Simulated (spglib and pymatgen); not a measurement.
**CeB$_{2}$Ru$_{3}$: a form to analyse**

```
CELL_PARAMETERS angstrom
      5.51884     0.00000     0.00000
     -2.75942     4.77946     0.00000
      0.00000     0.00000     2.99508
ATOMIC_POSITIONS crystal
  Ce 0.00000 0.00000 0.00000
  B  0.33333 0.66667 0.00000
  B  0.66667 0.33333 0.00000
  Ru 0.50000 0.00000 0.50000
  Ru 0.50000 0.50000 0.50000
  Ru 0.00000 0.50000 0.50000
```

Give it as an XYZ file.


```xyz
6
Lattice="5.5188 0.0000 0.0000 -2.7594 4.7795 0.0000 0.0000 0.0000 2.9951" Properties=species:S:1:pos:R:3 pbc="T T T"
Ce     0.0000     0.0000     0.0000
B      0.0000     3.1863     0.0000
B      2.7594     1.5932     0.0000
Ru     2.7594     0.0000     1.4975
Ru     1.3797     2.3897     1.4975
Ru    -1.3797     2.3897     1.4975
```

Coordinates from mp-5940 of the Materials Project (computed, not measured). Worked out with spglib and pymatgen to 0.01 Å.
